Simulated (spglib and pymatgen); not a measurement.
Space group R-3m, hexagonal axes (No. 166); a = b = 4.989 Å, c = 35.853 Å, α = β = 90.00°, γ = 120.00°

```tsv
atom	site	symmetry	x	y	z
Ca	6c	3m	0.0000	0.0000	0.0514
Ca	6c	3m	0.0000	0.0000	0.1482
Ni	3b	-3m	0.0000	0.0000	0.5000
Ni	6c	3m	0.0000	0.0000	0.2782
Ni	6c	3m	0.0000	0.0000	0.3877
Ni	9e	.2/m	0.0000	0.5000	0.0000
Ni	18h	.m	0.0012	0.5006	0.1091
```

Which lines does a powder of this crystal give with Ag Kα radiation (λ = 0.560885 Å)?

Simulated powder pattern, Ag Kα, λ = 0.560885 Å (kinematic, ideal powder, no thermal factors, no anomalous dispersion; the 30 strongest lines at most, above 1 %, up to 2θ = 30°):

```
2θ (°)  I/Imax (%)                    hkl
------  ----------  ---------------------
2.69           5.2                 (0003)
7.50            36             (1 0 -1 1)
7.66           4.6             (0 1 -1 2)
8.07           3.6                 (0009)
11.67          6.4            (1 0 -1 10)
12.38          8.2            (0 1 -1 11)
12.91           17             (1 1 -2 0)
14.63          4.0            (0 1 -1 14)
14.95           25             (0 2 -2 1)
15.03          9.9             (2 0 -2 2)
15.25          100             (1 1 -2 9)
15.35          3.5             (0 2 -2 4)
15.59          6.2             (2 0 -2 5)
16.19           30             (0 0 0 18)
16.20          8.3             (0 2 -2 7)
16.57           37             (2 0 -2 8)
16.84          3.7            (1 1 -2 12)
17.02           12            (0 1 -1 17)
17.44           24            (0 2 -2 10)
17.92          4.0            (2 0 -2 11)
18.67          4.2            (1 0 -1 19)
19.80          5.6             (2 1 -3 1)
22.76          8.0            (0 2 -2 19)
23.46          6.9            (2 0 -2 20)
23.90           24  (0 3 -3 9)+(3 0 -3 9)
25.09          6.4            (1 2 -3 17)
25.99           26             (2 2 -4 0)
27.69          8.5            (1 1 -2 27)
27.92          6.1            (2 0 -2 26)
29.50          7.2            (0 2 -2 28)
```

The structure is the DFT-relaxed one (GGA, GGA+U or r2SCAN) of Materials Project entry mp-1105997. By spglib and pymatgen, symprec 0.01 Å.
